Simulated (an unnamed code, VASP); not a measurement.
# H2C7 (armchair C ribbon N=7 H edges): VASP beside the unnamed code

One calculation is typed for both programs; each brings its own data sets. How far apart do they land? The cell is taken from a series of runs on this material, whose earlier steps may have relaxed, scaled, displaced or heated it; both programs get it as it stands.

Calculated with the unnamed code; plane waves, with VASP 6.6.1 beside it; HSE06.

### Step 1. The starting structure

The cell holds 18 atoms: 14 C and 4 H. Cell: a = 16.232 Å, b = 7.000 Å, c = 4.300 Å, α = 90.0°, β = 90.0°, γ = 90.0°. Vacuum lies along a and b. The structure's axis is c.

### Step 2. VASP: single point, HSE06

With cell and atoms fixed, the geometry can't cause a difference; cores, projectors, grids and the points listed under the comparison can.

Lines of VASP's logs that name or quote its potential files are left out.

The run reads the wave functions of an earlier VASP run, which isn't shown here.

INCAR reads:

```
SYSTEM = H2C7
PREC = Accurate
ENCUT = 520
EDIFF = 1E-06
NELM = 100
ISMEAR = -1
SIGMA = 0.05
LREAL = .FALSE.
ALGO = Normal
LHFCALC = .TRUE.
AEXX = 0.25
GGA = PE
HFSCREEN = 0.208
LASPH = .TRUE.
NBANDS = 48
PRECFOCK = Fast
LORBIT = 11
LWAVE = .FALSE.
LCHARG = .FALSE.
ISIF = 2
```

POSCAR reads:

```
H2C7
1.0
   16.2320000000      0.0000000000      0.0000000000
    0.0000000000      7.0000000000      0.0000000000
    0.0000000000      0.0000000000      4.2998217765
C H
14 4
Direct
    0.2738441570      0.5000000000      0.0073670240
    0.4238356070      0.5000000000      0.9997433120
    0.5761643930      0.5000000000      0.9997433120
    0.7261558430      0.5000000000      0.0073670240
    0.2738441570      0.5000000000      0.3259663090
    0.4238356070      0.5000000000      0.3335900210
    0.5761643930      0.5000000000      0.3335900210
    0.7261558430      0.5000000000      0.3259663090
    0.3481098470      0.5000000000      0.4991452170
    0.5000000000      0.5000000000      0.5013468760
    0.6518901530      0.5000000000      0.4991452170
    0.3481098470      0.5000000000      0.8341881170
    0.5000000000      0.5000000000      0.8319864570
    0.6518901530      0.5000000000      0.8341881170
    0.2148107410      0.5000000000      0.4456133990
    0.7851892590      0.5000000000      0.4456133990
    0.2148107410      0.5000000000      0.8877199340
    0.7851892590      0.5000000000      0.8877199340
```

KPOINTS reads:

```
Automatic mesh
0
Gamma
1 1 10
0 0 0
```

Potentials, in the order of the species: C and H (PBE family, release 64).

On the command line:

```
export OMP_NUM_THREADS=3
mpirun -np 1 vasp_std
```

Numbers of over 12 decimals in the logs are rounded to 6 here.

Output:

```text
[banner, memory and clock lines left out]
running    1 mpi-ranks, on    1 nodes
 distrk:  each k-point on    1 cores,    1 groups
 distr:  one band on    1 cores,    1 groups
 Offloading initialized ...    1 GPUs detected
 POSCAR found type information on POSCAR C H
 POSCAR found :  2 types and      18 ions
|                                                                             |
|               ----> ADVICE to this user running VASP <----                  |
|                                                                             |
|     You have a (more or less) 'large supercell' and for larger cells it     |
|     might be more efficient to use real-space projection operators.         |
|     Therefore, try LREAL= Auto in the INCAR file.                           |
|     Mind: For very accurate calculation, you might also keep the            |
|     reciprocal projection scheme (i.e. LREAL=.FALSE.).                      |
|                                                                             |

 LDA part: xc-table for (Slater+PW92), standard interpolation
 found WAVECAR, reading the header
 POSCAR, INCAR and KPOINTS ok, starting setup
 FFT: planning ... GRIDC
 FFT: planning ... GRID_SOFT
 FFT: planning ... GRID
 reading WAVECAR
 the WAVECAR file was read successfully
 initial charge from wavefunction
 entering main loop
       N       E                     dE             d eps       ncg     rms          rms(c)
DAV:   1    -0.163579475252E+03   -0.16358E+03   -0.18250E+00   672   0.601E+00    0.184E+00
DAV:   2    -0.163581065084E+03   -0.15898E-02   -0.28841E-02   696   0.686E-01    0.118E+00
DAV:   3    -0.163575839371E+03    0.52257E-02   -0.57785E-03   704   0.308E-01    0.652E-01
DAV:   4    -0.163574448356E+03    0.13910E-02   -0.17009E-03   672   0.164E-01    0.348E-01
DAV:   5    -0.163574029858E+03    0.41850E-03   -0.34675E-04   696   0.752E-02    0.186E-01
DAV:   6    -0.163573883057E+03    0.14680E-03   -0.73749E-05   632   0.367E-02    0.103E-01
DAV:   7    -0.163573841167E+03    0.41890E-04   -0.26035E-05   672   0.235E-02    0.561E-02
DAV:   8    -0.163573843540E+03   -0.23728E-05   -0.11587E-05   584   0.157E-02    0.313E-02
DAV:   9    -0.163573861285E+03   -0.17746E-04   -0.55647E-06   568   0.109E-02    0.186E-02
DAV:  10    -0.163573885186E+03   -0.23901E-04   -0.32105E-06   512   0.832E-03    0.112E-02
DAV:  11    -0.163573912875E+03   -0.27688E-04   -0.20088E-06   536   0.652E-03    0.753E-03
DAV:  12    -0.163573947720E+03   -0.34845E-04   -0.15375E-06   472   0.552E-03    0.570E-03
DAV:  13    -0.163573981717E+03   -0.33997E-04   -0.11526E-06   480   0.473E-03    0.475E-03
DAV:  14    -0.163574011143E+03   -0.29426E-04   -0.88914E-07   440   0.408E-03    0.419E-03
[...]
DAV:  40    -0.163574303146E+03   -0.19721E-05   -0.16011E-08   400   0.458E-04    0.499E-04
DAV:  41    -0.163574304867E+03   -0.17211E-05   -0.14365E-08   424   0.424E-04    0.462E-04
DAV:  42    -0.163574306391E+03   -0.15238E-05   -0.12331E-08   408   0.394E-04    0.427E-04
DAV:  43    -0.163574307753E+03   -0.13623E-05   -0.11102E-08   416   0.371E-04    0.395E-04
DAV:  44    -0.163574308988E+03   -0.12347E-05   -0.96099E-09   424   0.348E-04    0.365E-04
DAV:  45    -0.163574310146E+03   -0.11580E-05   -0.86906E-09   432   0.333E-04    0.337E-04
DAV:  46    -0.163574311170E+03   -0.10247E-05   -0.75498E-09   432   0.312E-04    0.312E-04
DAV:  47    -0.163574312041E+03   -0.87088E-06   -0.65553E-09   440   0.285E-04
   1 F= -.16357431E+03 E0= -.16357431E+03  d E =-.983095E-09
```

Hardware: 1 × NVIDIA H100 80GB HBM3 (shared with other runs) with 1 MPI rank × 3 threads of AMD EPYC 7R13 (Zen 3), shared host.

From OUTCAR (step 2):

```text
ion  position               nearest neighbor table
   1  0.274  0.500  0.007-  17 1.09   5 1.37  12 1.42
   2  0.424  0.500  1.000-  12 1.42  13 1.43   6 1.44
   3  0.576  0.500  1.000-  14 1.42  13 1.43   7 1.44
   4  0.726  0.500  0.007-  18 1.09   8 1.37  14 1.42
   5  0.274  0.500  0.326-  15 1.09   1 1.37   9 1.42
   6  0.424  0.500  0.334-   9 1.42  10 1.43   2 1.44
   7  0.576  0.500  0.334-  11 1.42  10 1.43   3 1.44
   8  0.726  0.500  0.326-  16 1.09   4 1.37  11 1.42
   9  0.348  0.500  0.499-   5 1.42   6 1.42  12 1.44
  10  0.500  0.500  0.501-  13 1.42   7 1.43   6 1.43
  11  0.652  0.500  0.499-   8 1.42   7 1.42  14 1.44
  12  0.348  0.500  0.834-   1 1.42   2 1.42   9 1.44
  13  0.500  0.500  0.832-  10 1.42   3 1.43   2 1.43
  14  0.652  0.500  0.834-   4 1.42   3 1.42  11 1.44
  15  0.215  0.500  0.446-   5 1.09
  16  0.785  0.500  0.446-   8 1.09
  17  0.215  0.500  0.888-   1 1.09
  18  0.785  0.500  0.888-   4 1.09

  LATTYP: Found a simple orthorhombic cell.
 ALAT       =     4.2998217765
 B/A-ratio  =     1.6279744519
 C/A-ratio  =     3.7750401862

 Subroutine GETGRP returns: Found  8 space group operations
 (whereof  4 operations were pure point group operations)

The static configuration has the point symmetry C_2v.
 The point group associated with its full space group is D_2h.

 Found      6 irreducible k-points:

   k-points           NKPTS =      6   k-points in BZ     NKDIM =     10   number of bands    NBANDS=     48

   dimension x,y,z NGX =   126 NGY =   54 NGZ =   32
   dimension x,y,z NGXF=   252 NGYF=  108 NGZF=   64

   ENCUT  =  520.0 eV  38.22 Ry    6.18 a.u.  30.18 13.02  7.99*2*pi/ulx,y,z

   NELECT =      60.0000    total number of electrons

 k-points in reciprocal lattice and weights: Automatic mesh
   0.00000000  0.00000000  0.00000000       0.100
   0.00000000  0.00000000  0.10000000       0.200
   0.00000000  0.00000000  0.20000000       0.200
   0.00000000  0.00000000  0.30000000       0.200
   0.00000000  0.00000000  0.40000000       0.200
   0.00000000  0.00000000  0.50000000       0.100

  exchange ACFDT corr.  =         0.00000000  see jH, gK, PRB 81, 115126

 average (electrostatic) potential at core
       1 -52.9490       2 -53.2759       3 -53.2759       4 -52.9490       5 -52.9490
       6 -53.2759       7 -53.2759       8 -52.9490       9 -53.2425      10 -53.2836
      11 -53.2425      12 -53.2425      13 -53.2836      14 -53.2425      15 -35.9891
      16 -35.9891      17 -35.9891      18 -35.9891

 E-fermi :  -1.5738

 k-point     1 :       0.0000    0.0000    0.0000
  band No.  band energies     occupation
    ...
     26      -5.8675      2.00000
     27      -4.9725      2.00000
     28      -4.0217      2.00000
     29      -2.7815      2.00000
     30      -2.5736      2.00000
     31      -0.5730      0.00000
     32      -0.4935      0.00000
     33       0.3385      0.00000
     34       1.2329      0.00000
     35       1.8931      0.00000
    ...

 k-point     2 :       0.0000    0.0000    0.1000
  band No.  band energies     occupation
    ...
     26      -6.0021      2.00000
     27      -4.9443      2.00000
     28      -4.4299      2.00000
     29      -3.3117      2.00000
     30      -2.8416      2.00000
     31      -0.3647      0.00000
     32       0.0576      0.00000
     33       0.8282      0.00000
     34       1.3116      0.00000
     35       1.8944      0.00000
    ...

 k-point     3 :       0.0000    0.0000    0.2000
  band No.  band energies     occupation
    ...
     26      -6.3682      2.00000
     27      -5.3134      2.00000
     28      -4.8826      2.00000
     29      -4.2676      2.00000
     30      -3.4450      2.00000
     31       0.0918      0.00000
     32       1.0769      0.00000
     33       1.5480      0.00000
     34       1.5495      0.00000
     35       1.9484      0.00000
    ...

  Total       -5.7866266      0.0613306     -6.3763395      0.0000000      0.0000000      0.0000000
  in kB      -18.9764736      0.2011255    -20.9103590      0.0000000      0.0000000      0.0000000
  external PRESSURE =     -13.2285690 kB  Pullay stress =       0.0000000 kB

  energy-cutoff  :      520.00
  volume of cell :      488.56
      direct lattice vectors                 reciprocal lattice vectors
    16.232000000  0.000000000  0.000000000     0.061606703  0.000000000  0.000000000
     0.000000000  7.000000000  0.000000000     0.000000000  0.142857143  0.000000000
     0.000000000  0.000000000  4.299821776     0.000000000  0.000000000  0.232567779

 POSITION                                       TOTAL-FORCE (eV/Angst)
 -----------------------------------------------------------------------------------
      4.44504      3.50000      0.03168         0.047222     -0.000000      0.197953
      6.87970      3.50000      4.29872        -0.127740     -0.000000     -0.056000
      9.35230      3.50000      4.29872         0.127740     -0.000000     -0.056000
     11.78696      3.50000      0.03168        -0.047222     -0.000000      0.197953
      4.44504      3.50000      1.40160         0.047222     -0.000000     -0.197953
      6.87970      3.50000      1.43438        -0.127740      0.000000      0.056000
      9.35230      3.50000      1.43438         0.127740      0.000000      0.056000
     11.78696      3.50000      1.40160        -0.047222      0.000000     -0.197953
      5.65052      3.50000      2.14624         0.150221     -0.000000     -0.089746
      8.11600      3.50000      2.15570         0.000000     -0.000000      0.155720
     10.58148      3.50000      2.14624        -0.150221     -0.000000     -0.089746
      5.65052      3.50000      3.58686         0.150221     -0.000000      0.089746
      8.11600      3.50000      3.57739         0.000000     -0.000000     -0.155720
     10.58148      3.50000      3.58686        -0.150221     -0.000000      0.089746
      3.48681      3.50000      1.91606         0.219160     -0.000000     -0.128985
     12.74519      3.50000      1.91606        -0.219160     -0.000000     -0.128985
      3.48681      3.50000      3.81704         0.219160     -0.000000      0.128985
     12.74519      3.50000      3.81704        -0.219160     -0.000000      0.128985
 -----------------------------------------------------------------------------------
    total drift:                               -0.000000      0.000000      0.000074

  FREE ENERGIE OF THE ION-ELECTRON SYSTEM (eV)
  ---------------------------------------------------
  free  energy   TOTEN  =      -163.5743120413 eV

  energy  without entropy=     -163.5743120404  energy(sigma->0) =     -163.57431204

 total charge
# of ion       s       p       d       tot
------------------------------------------
    1        0.876   1.776   0.000   2.651
    2        0.866   1.768   0.000   2.634
    3        0.866   1.768   0.000   2.634
    4        0.876   1.776   0.000   2.651
    5        0.876   1.776   0.000   2.651
    6        0.866   1.768   0.000   2.634
    7        0.866   1.768   0.000   2.634
    8        0.876   1.776   0.000   2.651
    9        0.867   1.769   0.000   2.636
   10        0.866   1.770   0.000   2.636
   11        0.867   1.769   0.000   2.636
   12        0.867   1.769   0.000   2.636
   13        0.866   1.770   0.000   2.636
   14        0.867   1.769   0.000   2.636
   15        0.653   0.048   0.000   0.701
   16        0.653   0.048   0.000   0.701
   17        0.653   0.048   0.000   0.701
   18        0.653   0.048   0.000   0.701
--------------------------------------------------
tot         14.781  24.980   0.000  39.761

[... 3 further parts left out ...]
```

[end of part 1 of 2]

[Lines on the potential files, build, host, timing and source positions are cut from VASP's logs without a mark.]

[Logs are printed without paths, hosts, clocks, repeated set-up lines and the standing remarks that a program may print on its own settings, such as how far it seeks lower states.]

[Hosts, paths, dates, database ids (printed as entryN), source tags and the programs' standing remarks are cut or masked in the printed files.]

[VASP runs that did not converge can be left out without a line of their own.]
